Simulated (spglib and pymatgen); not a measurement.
A powder of KCrCl3 is tetragonal.

Simulated powder pattern, Ag Kα, λ = 0.560885 Å (kinematic, ideal powder, no thermal factors, no anomalous dispersion; the 18 strongest lines at most, above 1 %, up to 2θ = 30°):

```tsv
2θ (°)	I/Imax (%)
6.46	36
6.47	18
9.14	21
9.15	42
11.21	66
12.94	100
12.96	50
14.48	17
15.87	19
15.88	9.6
18.34	34
18.35	68
21.54	17
22.52	35
26.05	11
29.19	15
29.19	15
29.22	14
```

**Question.** Assign Miller indices and find the cell.

**Answer.** Centring P, a = b = 4.978 Å, c = 4.971 Å, α = β = γ = 90.00°. Lines: 6.46° (100), 6.47° (001), 9.14° (110), 9.15° (101), 11.21° (111), 12.94° (200), 12.96° (002), 14.48° (201)+(210), 15.87° (211), 15.88° (112), 18.34° (220), 18.35° (202), 21.54° (311), 22.52° (222), 26.05° (400), 29.19° (420), 29.19° (402), 29.22° (204). The structure behind the pattern has space group P4mm (No. 99); the lines alone need not fix it.

Coordinates from mp-998420 of the Materials Project (computed, not measured). By spglib and pymatgen, symprec 0.01 Å.
